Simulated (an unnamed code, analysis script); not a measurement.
# Easy axis and orbital moments of EuAg4Sb2

Which way do the moments of EuAg4Sb2 point, and how firm is the answer?

Calculated with the unnamed code; PBEsol with U = 6 eV on Eu f (ortho-atomic projectors), PAW set soft_1 (files made for PBE).

Experimental background.

For EuAg4Sb2, trigonal CaCu4P2-type (flux-grown single crystal, field up to 4 T, 2 K), “Large magnetoresistance and first-order phase transition in antiferromagnetic single-crystalline EuAg4Sb2” (2024, arxiv:2406.18252) gives, by VSM magnetisation: moment (saturation moment per Eu, H parallel c) 6.9 μB [field-polarised saturation moment, not the zero-field ordered moment].

### Step 1. Set-up

Symmetry: R-3m, No. 166, trigonal system. The conventional cell has a = 4.724 Å, b = 4.724 Å, c = 24.689 Å, α = 90.00°, β = 90.00°, γ = 120.00°. Nearest to Eu lie 6 Sb at 3.32 Å and 8 Ag at 3.50 to 3.69 Å. Nearest to Ag lie 4 Sb at 2.82 to 3.16 Å and 9 Ag at 2.91 to 3.53 Å and 1 Eu at 3.50 Å. Ag has 3 Sb at 2.79 Å and 7 Ag at 2.91 to 3.53 Å and 3 Eu at 3.69 Å nearest. Nearest to Sb lie 7 Ag at 2.79 to 3.16 Å and 3 Eu at 3.32 Å. Farther neighbours are not listed.

Structure file:

```cif
data_structure
_symmetry_space_group_name_H-M 'P 1'
_symmetry_Int_Tables_number 1
_cell_length_a 8.6698
_cell_length_b 8.6698
_cell_length_c 8.6698
_cell_angle_alpha 31.618
_cell_angle_beta 31.618
_cell_angle_gamma 31.618
_cell_volume 159.04
loop_
_atom_site_label
_atom_site_type_symbol
_atom_site_fract_x
_atom_site_fract_y
_atom_site_fract_z
_atom_site_occupancy
Eu1 Eu 0.00000 0.00000 0.00000 1
Ag2 Ag 0.14196 0.14196 0.14196 1
Ag3 Ag 0.85804 0.85804 0.85804 1
Ag4 Ag 0.43411 0.43411 0.43411 1
Ag5 Ag 0.56589 0.56589 0.56589 1
Sb6 Sb 0.25634 0.25634 0.25634 1
Sb7 Sb 0.74366 0.74366 0.74366 1
```

### Step 2. Starting state

A collinear run comes first: it shows whether moments survive, and how large they are.

Input file input.yaml:

```yaml
crystal:
  lattice:
    - [2.36195, 1.3636724683, 8.2296666667]
    - [-2.36195, 1.3636724683, 8.2296666667]
    - [0.0, -2.7273449366, 8.2296666667]
  atoms:
    - { symbol: Eu, position: [0.0, 0.0, 0.0], spin: 7.0 }
    - { symbol: Ag, position: [0.14196, 0.14196, 0.14196] }
    - { symbol: Ag, position: [0.85804, 0.85804, 0.85804] }
    - { symbol: Ag, position: [0.43411, 0.43411, 0.43411] }
    - { symbol: Ag, position: [0.56589, 0.56589, 0.56589] }
    - { symbol: Sb, position: [0.25634, 0.25634, 0.25634] }
    - { symbol: Sb, position: [0.74366, 0.74366, 0.74366] }
magnetization:
  spin_polarized: true
kpoints:
  mp_grid: { grid: [8, 8, 8] }
hamiltonian:
  xc: pbesol
  hubbard:
    projectors: ortho-atomic
    sites: [{ species: Eu, l: f, u_eff: 6.0 }]
  pseudopotentials: { kind: paw, paw: { folder: soft_1 }, xc_functional: pbe }
scf:
  occupations: { method: fermi_dirac, width: 0.05 }
  max_iter: 120
  convergence: { dr2_threshold: 1.0e-08 }
output:
  write_density: true
  write_potential: true
  elf: true
  volumetric_format: npy
```

Run with:

```console
> dft run input.yaml --threads 2 --pin off --max-ram 5632MiB --backend cpu --events-out ev --progress --plain --runs-dir out
```

Numbers of over 12 decimals in the logs are rounded to 6 here.

What it wrote:

```text
basis.fft_grid_basis auto: the FFT boxes are laid along the combinations [[1, -1, 0], [0, 1, 0], [0, -1, 1]] of the cell's own vectors, 4.724, 8.670 and 4.724 Å long. The dense box has 32×60×32 points. Along the cell's own vectors, as sized, it would have 60×60×60, 3.52 times as many. Of the 12 symmetry operations that the crystal satisfies within crystal.symmetry.tolerance (time reversal apart; of a slab, those that [...]
Engine: dft, aarch64-unknown-linux-gnu
Pseudopotentials: kind: paw
Pseudopotential: Eu, paw, valence charge 17, recommended cutoff 420 eV (normal), soft_1/Eu.paw
Pseudopotential: Ag, paw, valence charge 19, recommended cutoff 420 eV (normal), soft_1/Ag.paw
Pseudopotential: Sb, paw, valence charge 15, recommended cutoff 420 eV (normal), soft_1/Sb.paw
Functional definition: PBEsol
  exchange = pbesol_x
  correlation = pbesol_c
Crystal: 7 atoms, lattice volume = 159.043 Å³
Basis set: ecut = 420 eV, 3105 PW (Γ), FFT grids on a1−a2, a2, −a2+a3
Bands: 78, of which v1, the nominal top of the filled ones, is band 62 counted from 1 (61 counted from 0)
Symmetry: 12 space group operations
Space group: R-3m (ITA 166), of the structure as read, at distance tolerance 5.4e-5 Å
Magnetic group: BNS 166.97 (UNI 1327), of the structure as read, at distance tolerance 5.4e-5 Å
k-points: 65 of 512
Non-local potential: Eu, projectors of the file, l = 0: 3, l = 1: 2, l = 2: 2, l = 3: 3
Non-local potential: Ag, projectors of the file, l = 0: 3, l = 1: 2, l = 2: 2, l = 3: 1
Non-local potential: Sb, projectors of the file, l = 0: 2, l = 1: 2, l = 2: 2, l = 3: 1
PAW form: soft (Blöchl's): semilocal exchange-correlation on the pseudo side does not see the compensation charge
PAW frozen core: Eu, regenerated for the run's functional, and the local potential with it (the file was generated under x = pbe(κ = 0.804, μ = 0.219515), c = pbe(β = 0.066725))
PAW frozen core: Ag, regenerated for the run's functional, and the local potential with it (the file was generated under x = pbe(κ = 0.804, μ = 0.219515), c = pbe(β = 0.066725))
PAW frozen core: Sb, regenerated for the run's functional, and the local potential with it (the file was generated under x = pbe(κ = 0.804, μ = 0.219515), c = pbe(β = 0.066725))
PAW one-centre angular grid: Eu, 590 points (default); XC on 64 Gauss nodes
PAW one-centre angular grid: Ag, 590 points (default); XC on 64 Gauss nodes
PAW one-centre angular grid: Sb, 590 points (default); XC on 64 Gauss nodes
Initial density: superposition of atomic densities (chi_scale 0.1, normalization cell, long waves kept (reshape's long-wave potential 0.06 eV rms))
Initial wavefunctions: pseudopotential atomic-orbital guess
Functional: x = pbesol(κ = 0.804, μ = 0.123457), c = pbesol(β = 0.046)
SCF iter   1: F=—  HF=-51572.735136 eV  |F-HF|=—  |Δ(HF+E_count)|=         —  Δρ=3.35e-2 (↑3.35e-2 ↓3.35e-2)  dr2=1.02e1  dr2_m=1.14e-2  M=7.009 μB ∫|m|=7.160 μB  β_m=0.30  ethr=3.10e-3  ⟨swp⟩=5.9  Hψ=35017  notcnv=0  defer=8
preconditioner: auto → Kerker (q_TF=auto, 2.614 Å⁻¹)  [metal: Δε(μ)=0.012 eV  Ē_g=9.475 eV  σ=0.050 eV  W_gap=0.06  n_scr=42 (ndim 8)  ℏωp=24.5 eV  f_vac=0.000  D(μ)=1.47/eV (n_scr^D=2)]
spin=Collinear: Kerker preconditioning applied to the charge; magnetization (m = ρ↑ − ρ↓) channel mixes plain (no charge-response kernel on spin).
SCF iter   2: F=—  HF=-51572.060897 eV  |F-HF|=—  |Δ(HF+E_count)|=   6.74e-1  Δρ=1.98e-2 (↑1.68e-2 ↓1.98e-2)  dr2=3.47e0  dr2_m=1.55e-2  M=7.016 μB ∫|m|=7.175 μB  β_m=0.44  ethr=3.10e-3  ⟨swp⟩=3.4  Hψ=18182  notcnv=0  defer=2
SCF iter   3: F=—  HF=-51572.285371 eV  |F-HF|=—  |Δ(HF+E_count)|=   2.24e-1  Δρ=7.82e-3 (↑7.72e-3 ↓7.82e-3)  dr2=6.45e-1  dr2_m=9.83e-4  M=7.056 μB ∫|m|=7.227 μB  β_m=0.59  ethr=2.82e-3  ⟨swp⟩=3.2  Hψ=19720  notcnv=0
SCF iter   4: F=—  HF=-51572.331767 eV  |F-HF|=—  |Δ(HF+E_count)|=   4.64e-2  Δρ=2.21e-3 (↑2.21e-3 ↓1.98e-3)  dr2=5.42e-2  dr2_m=7.03e-4  M=7.065 μB ∫|m|=7.232 μB  β_m=0.64  ethr=5.25e-4  ⟨swp⟩=4.6  Hψ=25924  notcnv=0  defer=2
SCF iter   5: F=—  HF=-51572.318729 eV  |F-HF|=—  |Δ(HF+E_count)|=   1.30e-2  Δρ=1.29e-3 (↑1.29e-3 ↓1.08e-3)  dr2=1.10e-2  dr2_m=2.86e-4  M=7.061 μB ∫|m|=7.221 μB  β_m=0.82  ethr=4.41e-5  ⟨swp⟩=3.7  Hψ=16484  notcnv=0  defer=1
SCF iter   6: F=—  HF=-51572.334378 eV  |F-HF|=—  |Δ(HF+E_count)|=   1.56e-2  Δρ=1.03e-3 (↑1.03e-3 ↓6.29e-4)  dr2=4.71e-3  dr2_m=2.14e-4  M=7.058 μB ∫|m|=7.214 μB  β_m=0.83  ethr=8.96e-6  ⟨swp⟩=3.0  Hψ=18027  notcnv=0  defer=2
SCF iter   7: F=—  HF=-51572.333434 eV  |F-HF|=—  |Δ(HF+E_count)|=   9.44e-4  Δρ=2.38e-4 (↑2.38e-4 ↓1.61e-4)  dr2=3.02e-4  dr2_m=6.77e-6  M=7.057 μB ∫|m|=7.214 μB  β_m=0.91  ethr=3.83e-6  ⟨swp⟩=2.1  Hψ=17564  notcnv=0
SCF iter   8: F=—  HF=-51572.333398 eV  |F-HF|=—  |Δ(HF+E_count)|=   3.58e-5  Δρ=1.05e-4 (↑1.05e-4 ↓9.39e-5)  dr2=7.32e-5  dr2_m=1.37e-6  M=7.057 μB ∫|m|=7.214 μB  β_m=0.90  ethr=2.45e-7  ⟨swp⟩=2.0  Hψ=17533  notcnv=0
Initial density: handed on by an earlier stage of this run
iter 1 solved again at ethr=5.88e-8 eV; its pass at ethr=8.13e-7 eV (dr2=7.23e-5 eV) is discarded
SCF iter   1: F=—  HF=-51572.333411 eV  |F-HF|=—  |Δ(HF+E_count)|=         —  Δρ=9.41e-5 (↑9.36e-5 ↓9.41e-5)  dr2=7.58e-5  dr2_m=6.22e-8  M=7.057 μB ∫|m|=7.214 μB  ethr=5.88e-8  ⟨swp⟩=2.4  Hψ=72599  notcnv=0
iteration 1: the SCF starts in the orbital order of the open f shells that the search before it chose, by its bands or by converging an SCF in each of two, with that order's moments; no other order was found more than 0.2 meV higher (one found slightly lower counts as degenerate)
preconditioner: auto → Kerker (q_TF=auto, 2.614 Å⁻¹)  [metal: Δε(μ)=0.041 eV  Ē_g=10.411 eV  σ=0.050 eV  W_gap=0.20  n_scr=42 (ndim 8)  ℏωp=24.5 eV  f_vac=0.000  D(μ)=1.15/eV (n_scr^D=2)]
spin=Collinear: Kerker preconditioning applied to the charge; magnetization (m = ρ↑ − ρ↓) channel mixes plain (no charge-response kernel on spin).
SCF iter   2: F=—  HF=-51572.333515 eV  |F-HF|=—  |Δ(HF+E_count)|=   1.03e-4  Δρ=2.20e-4 (↑2.20e-4 ↓2.02e-4)  dr2=5.75e-4  dr2_m=1.69e-6  M=7.057 μB ∫|m|=7.215 μB  β_m=0.30  ethr=5.88e-8  ⟨swp⟩=2.3  Hψ=19198  notcnv=0
SCF iter   3: F=—  HF=-51572.333446 eV  |F-HF|=—  |Δ(HF+E_count)|=   6.85e-5  Δρ=1.00e-4 (↑1.00e-4 ↓9.61e-5)  dr2=2.55e-4  dr2_m=8.88e-8  M=7.057 μB ∫|m|=7.215 μB  β_m=0.43  ethr=5.88e-8  ⟨swp⟩=2.0  Hψ=16799  notcnv=0
SCF iter   4: F=—  HF=-51572.333413 eV  |F-HF|=—  |Δ(HF+E_count)|=   3.32e-5  Δρ=3.52e-5 (↑3.52e-5 ↓3.43e-5)  dr2=7.68e-5  dr2_m=2.68e-9  M=7.057 μB ∫|m|=7.215 μB  β_m=0.57  ethr=5.88e-8  ⟨swp⟩=2.0  Hψ=13897  notcnv=0
SCF iter   5: F=—  HF=-51572.333402 eV  |F-HF|=—  |Δ(HF+E_count)|=   1.07e-5  Δρ=2.90e-5 (↑2.90e-5 ↓1.55e-5)  dr2=1.49e-5  dr2_m=2.35e-7  M=7.057 μB ∫|m|=7.214 μB  β_m=0.54  ethr=5.88e-8  ⟨swp⟩=1.4  Hψ=10239  notcnv=0
SCF iter   6: F=—  HF=-51572.333400 eV  |F-HF|=—  |Δ(HF+E_count)|=   2.88e-6  Δρ=9.25e-6 (↑8.75e-6 ↓9.25e-6)  dr2=1.28e-6  dr2_m=2.83e-9  M=7.057 μB ∫|m|=7.214 μB  β_m=0.75  ethr=1.21e-8  ⟨swp⟩=1.9  Hψ=11339  notcnv=0
SCF iter   7: F=—  HF=-51572.333399 eV  |F-HF|=—  |Δ(HF+E_count)|=   2.28e-7  Δρ=3.55e-6 (↑3.30e-6 ↓3.55e-6)  dr2=1.07e-7  dr2_m=1.39e-10  M=7.057 μB ∫|m|=7.214 μB  β_m=0.86  ethr=1.04e-9  ⟨swp⟩=2.3  Hψ=14751  notcnv=0
SCF iter   8: F=—  HF=-51572.333399 eV  |F-HF|=—  |Δ(HF+E_count)|=  1.46e-10  Δρ=1.84e-6 (↑1.84e-6 ↓1.47e-6)  dr2=2.59e-8  dr2_m=5.66e-10  M=7.057 μB ∫|m|=7.214 μB  β_m=0.93  ethr=8.68e-11  ⟨swp⟩=2.1  Hψ=16448  notcnv=0
SCF iter   9: F=-51572.333399 eV  HF=-51572.333399 eV  |F-HF|=3.87e-9  |Δ(HF+E_count)|=   1.06e-9  Δρ=1.05e-6 (↑1.05e-6 ↓9.62e-7)  dr2=5.69e-9  dr2_m=1.59e-11  M=7.057 μB ∫|m|=7.214 μB  ethr=8.13e-12  ⟨swp⟩=3.9  Hψ=27799  notcnv=0
SCF 1 converged in 9 iterations: F = -51572.333399 eV  dr2 = 5.69e-9
  greatest PAW one-centre occupation: 1.001 electrons in one spin orbital (limit 2), on the Ag atom at site 4 (counted from 0), in its partial waves of l = 0
SCF converged after 17 iterations (8 of them in the search for the orbital order of the open f shells)
Magnetization: 7.0572 μB (65.0286 up, 57.9714 down)
Absolute magnetization: 7.2173 μB (∫|ρ↑−ρ↓|, with the PAW one-centre terms)
Spin contamination: 0.0314 ħ² per cell (⟨S²⟩ above its minimum at these occupations)
Per-site moments (μB) at R_I (Å): [(6.944494, 1.371324), (-0.00225009, 1.164870), (-0.00225009, 1.164870), (-0.00511394, 1.150808), (-0.00511394, 1.150808), (-0.017999, 1.150808), (-0.017999, 1.150808)]
Free energy (F): -51572.333399 eV
Harris-Foulkes:  -51572.333399 eV  (|F-HF|=3.87e-9)
Internal energy: -51572.323885 eV  (E = F + TS)
E sigma→0 (E₀):  -51572.328642 eV
Entropy (-TS):   -0.009514 eV (-1.359 meV/atom)
Fermi energy:    13.676457 eV
--- Per-component energies (eV) ---
  E_band       = -1432.126694
  E_kinetic    = 2489.281574
  E_local      = -16553.657840  (includes V_loc(G=0)·N_el)
  E_nonlocal   = 1609.051132
  E_hartree    = 7636.798665
  E_xc         = -971.746491
  E_vxc        = -1152.943916  (∫ρ·V_xc dr)
  E_hubbard    = 0.155160  (on-site DFT+U / exact-exchange correction)
  E_vhub       = -20.585149  (the Hubbard potential's part of the band-sum identity)
  E_paw        = -30860.679161  (= ΣΔE_a)
  E_vpaw       = -3076.864016  (= ΣTr[D̂ρ^β])
  E_aug_tail   = 0.001745  (compensation charges beyond the density's cutoff)
  E_ewald      = -14924.071064
  E_core_change = 2.542397  (= ΣΔE_core)
  E_smearing   = -0.009514  (= −TS)
  E_closure    = 0.000000  (closes the sum)
  Σ components = -51572.333399   (vs F -51572.333399, Δ=0.00e0)
--- Band table (eV; the first three rows and the last of 130) ---
  k-point 0 ↑: bands = [... 58 lower, 11.6895, 11.7188, 13.0687, 13.0687, 13.1781, 13.6892, 14.3745, 14.3745, ... 12 higher]
  k-point 1 ↑: bands = [... 58 lower, 11.6869, 11.7067, 12.2530, 12.8499, 12.9632, 13.6320, 13.7869, 14.5625, ... 12 higher]
  k-point 2 ↑: bands = [... 58 lower, 11.6785, 11.6803, 11.7227, 11.9496, 12.4023, 12.9576, 13.3156, 14.4243, ... 12 higher]
  k-point 64 ↓: bands = [... 58 lower, 14.1300, 14.6578, 16.0378, 16.0378, 16.4378, 17.0918, 17.0918, 17.3637, ... 12 higher]
Occupation matrices written to <dir>
```

Elapsed: 2.6 min, on 2 threads of Arm Neoverse V1, shared host; peak memory 1.4 GiB.

Spin moment in the atom's sphere by atom:

```
atom  spin moment in the atom's sphere (μB)
 Eu1                                   6.94
 Ag2                                   0.00
 Ag3                                   0.00
 Ag4                                  -0.01
 Ag5                                  -0.01
 Sb6                                  -0.02
 Sb7                                  -0.02
```

Tables count atoms from 1; parts of the log count from 0.

The run ends ferromagnetic, with a net moment of 7.06 μB a cell. With one Eu atom carrying the moment, parallel order of its images is forced by the cell, not found.

Spin density in the ac plane of the conventional cell at fractional y = 0.000, with atoms of Eu and Ag and Sb within 0.2 Å of it.

Values in units of 1e0 e/Å³, 24 rows by 14 columns, each cell a mean:
```
4.3 1.7 0.2 0.0 0.0 0.0 0.0 0.0 0.0 0.0 0.0 0.1 0.7 3.1
0.0 0.0 0.0 0.0 0.0 0.0 0.0 0.0 0.0 0.0 0.0 0.0 0.0 0.0
0.0 0.0 0.0 0.0 0.0 0.0 0.0 0.0 0.0 0.0 0.0 0.0 0.0 0.0
0.0 0.0 0.0 0.0 0.0 0.0 0.0 0.0 0.0 0.0 0.0 0.0 0.0 0.0
0.0 0.0 0.0 0.0 0.0 0.0 0.0 0.0 0.0 0.0 0.0 0.0 0.0 0.0
0.0 0.0 0.0 0.0 0.0 0.0 0.0 0.0 0.0 0.0 0.0 0.0 0.0 0.0
0.0 0.0 0.0 0.0 0.0 0.0 0.0 0.0 0.0 0.0 0.0 0.0 0.0 0.0
0.0 0.0 0.0 0.0 0.0 0.0 0.0 0.0 0.0 0.0 0.0 0.0 0.0 0.0
0.0 0.0 0.0 0.0 0.0 0.0 0.0 0.0 0.0 0.0 0.0 0.0 0.0 0.0
0.0 0.0 0.0 0.0 0.0 0.0 0.0 0.0 0.0 0.0 0.0 0.0 0.0 0.0
0.0 0.0 0.0 0.0 0.0 0.0 0.0 0.0 0.0 0.0 0.0 0.0 0.0 0.0
0.0 0.0 0.0 0.0 0.0 0.0 0.0 0.0 0.0 0.0 0.0 0.0 0.0 0.0
0.0 0.0 0.0 0.0 0.0 0.0 0.0 0.0 0.0 0.0 0.0 0.0 0.0 0.0
0.0 0.0 0.0 0.0 0.0 0.0 0.0 0.0 0.0 0.0 0.0 0.0 0.0 0.0
0.0 0.0 0.0 0.0 0.0 0.0 0.0 0.0 0.0 0.0 0.0 0.0 0.0 0.0
0.0 0.0 0.0 0.0 0.0 0.0 0.0 0.0 0.0 0.0 0.0 0.0 0.0 0.0
0.0 0.0 0.0 0.0 0.0 0.0 0.0 0.0 0.0 0.0 0.0 0.0 0.0 0.0
0.0 0.0 0.0 0.0 0.0 0.0 0.0 0.0 0.0 0.0 0.0 0.0 0.0 0.0
0.0 0.0 0.0 0.0 0.0 0.0 0.0 0.0 0.0 0.0 0.0 0.0 0.0 0.0
0.0 0.0 0.0 0.0 0.0 0.0 0.0 0.0 0.0 0.0 0.0 0.0 0.0 0.0
0.0 0.0 0.0 0.0 0.0 0.0 0.0 0.0 0.0 0.0 0.0 0.0 0.0 0.0
0.0 0.0 0.0 0.0 0.0 0.0 0.0 0.0 0.0 0.0 0.0 0.0 0.0 0.0
0.0 0.0 0.0 0.0 0.0 0.0 0.0 0.0 0.0 0.0 0.0 0.0 0.0 0.0
6.9 2.7 0.4 0.0 0.0 0.0 0.0 0.0 0.0 0.0 0.0 0.1 1.1 5.0
```
Columns run along a (4.7 Å), rows up along c (24.7 Å), edges of the conventional cell, whose origin can differ from the input's. Atoms in or near the plane, at fractional coordinates: Eu at (0.00, 0.00), Ag at (0.00, 0.14), Ag at (0.00, 0.86), Ag at (0.00, 0.43), Ag at (0.00, 0.57), Sb at (0.00, 0.26), Sb at (0.00, 0.74).

Valence density in the ac plane of the conventional cell at fractional y = 0.000, with atoms of Eu and Ag and Sb within 0.2 Å of it. It is the smooth field of the valence electrons, not physical close to the nuclei.

Values in e/Å³, 24 rows by 14 columns, each cell a mean:
```
 6  3  1  0  0  0  0  0  0  0  0  1  2  5
 0  0  0  0  0  0  0  0  0  0  0  0  0  0
 3  2  1  0  0  0  0  0  0  0  0  0  1  3
15  8  2  0  0  0  0  0  0  0  0  1  4 12
 1  1  0  0  0  0  0  0  0  0  0  0  0  1
 6  3  1  0  0  0  0  0  0  0  0  0  2  4
 7  4  1  0  0  0  0  0  0  0  0  1  2  6
 0  0  0  0  0  0  0  0  0  0  0  0  0  0
 0  0  0  0  0  0  0  0  0  0  0  0  0  0
 3  2  1  0  0  0  0  0  0  0  0  0  1  3
15  8  2  0  0  0  0  0  0  0  0  1  4 12
 1  0  0  0  0  0  0  0  0  0  0  0  0  1
 2  1  0  0  0  0  0  0  0  0  0  0  1  1
16  8  2  0  0  0  0  0  0  0  0  1  5 13
 2  1  0  0  0  0  0  0  0  0  0  0  1  1
 0  0  0  0  0  0  0  0  0  0  0  0  0  0
 0  0  0  0  0  0  0  0  0  0  0  0  0  0
10  5  1  0  0  0  0  0  0  0  0  1  3  8
 3  2  1  0  0  0  0  0  0  0  0  0  1  3
 2  1  0  0  0  0  0  0  0  0  0  0  1  1
16  8  2  0  0  0  0  0  0  0  0  1  5 13
 2  1  0  0  0  0  0  0  0  0  0  0  1  1
 0  0  0  0  0  0  0  0  0  0  0  0  0  0
 9  4  1  0  0  0  0  0  0  0  0  1  3  7
```
Columns run along a (4.7 Å), rows up along c (24.7 Å), edges of the conventional cell, whose origin can differ from the input's. Atoms in or near the plane, at fractional coordinates: Eu at (0.00, 0.00), Ag at (0.00, 0.14), Ag at (0.00, 0.86), Ag at (0.00, 0.43), Ag at (0.00, 0.57), Sb at (0.00, 0.26), Sb at (0.00, 0.74).

ELF in the ac plane of the conventional cell at fractional y = 0.000, with atoms of Eu and Ag and Sb within 0.2 Å of it. It is the smooth field of the valence electrons, not physical close to the nuclei.

Ten even steps from '0' (0.07) to '9' (0.67), each cell a mean:
```
78730234311588
11124566653101
54222333332234
97421111111368
43321111112234
12454211235532
12576311247642
77631000002567
11000111100011
54224566653234
97422333332368
22111111111112
33111111111123
97423444432369
33224566543223
11100000000011
77741000003677
01476311247631
23554211235543
43321111111234
97521111111368
33223333332223
21113566642112
69830123201697
```
Columns run along a (4.7 Å), rows up along c (24.7 Å), edges of the conventional cell, whose origin can differ from the input's. Atoms in or near the plane, at fractional coordinates: Eu at (0.00, 0.00), Ag at (0.00, 0.14), Ag at (0.00, 0.86), Ag at (0.00, 0.43), Ag at (0.00, 0.57), Sb at (0.00, 0.26), Sb at (0.00, 0.74).

### Step 3. The same state on a denser mesh

Levels at the Fermi energy are partly filled, so moments and energy differences can hang on the k-mesh, and the state is solved again on a denser one.

input.yaml, the sections that differ from step 2:

```yaml
crystal:
  lattice:
    - [2.36195, 1.3636724683, 8.2296666667]
    - [-2.36195, 1.3636724683, 8.2296666667]
    - [0.0, -2.7273449366, 8.2296666667]
  atoms:
    - { symbol: Eu, position: [0.0, 0.0, 0.0], spin: 6.94 }
    - { symbol: Ag, position: [0.14196, 0.14196, 0.14196] }
    - { symbol: Ag, position: [0.85804, 0.85804, 0.85804] }
    - { symbol: Ag, position: [0.43411, 0.43411, 0.43411] }
    - { symbol: Ag, position: [0.56589, 0.56589, 0.56589] }
    - { symbol: Sb, position: [0.25634, 0.25634, 0.25634] }
    - { symbol: Sb, position: [0.74366, 0.74366, 0.74366] }
kpoints:
  mp_grid: { grid: [10, 10, 10] }
basis:
  ecutwfc: 420.0
checkpoint:
  read: start
  write: ck
  compress: false
  write_wavefunctions: false
  write_every: 100000
# magnetization, hamiltonian, scf: as in step 2
# output: removed
```

Run with:

```console
> dft run input.yaml --threads 4 --pin off --max-ram 11264MiB --backend cpu --events-out ev --progress --plain --runs-dir out
```

What it wrote:

```text
[...]
Per-site moments (μB) at R_I (Å): [(6.942114, 1.371324), (-0.00349919, 1.164870), (-0.00349919, 1.164870), (-0.00606183, 1.150808), (-0.00606183, 1.150808), (-0.018708, 1.150808), (-0.018708, 1.150808)]
Free energy (F): -51572.336166 eV
[...]
Internal energy: -51572.327996 eV  (E = F + TS)
E sigma→0 (E₀):  -51572.332081 eV
Entropy (-TS):   -0.008170 eV (-1.167 meV/atom)
Fermi energy:    13.668799 eV
[...]
Occupation matrices written to <dir>
[key lines of the parts left out:]
SCF converged after 8 iterations
Magnetization: 7.0343 μB (65.0172 up, 57.9828 down)
```

Wall time 47 s (4 threads); peak memory 2.3 GiB.

Spin moment in the atom's sphere by atom:

```csv
atom,spin moment in the atom's sphere (μB)
Eu1,6.94
Ag2,0.00
Ag3,0.00
Ag4,-0.01
Ag5,-0.01
Sb6,-0.02
Sb7,-0.02
```

The run ends ferromagnetic, with a net moment of 7.03 μB a cell, against 7.06 μB on the first mesh.

(Part 1 of 2 ends here.)

[Logs and program files are shortened in this print: banners, set-up blocks, solver, clock and traceback lines can be left out without a mark of their own.]

[Logs are printed without paths, hosts, clocks, repeated set-up lines and the standing remarks that a program may print on its own settings, such as how far it seeks lower states.]

[Hosts, paths, dates, database ids (printed as entryN), source tags and the programs' standing remarks are cut or masked in the printed files.]
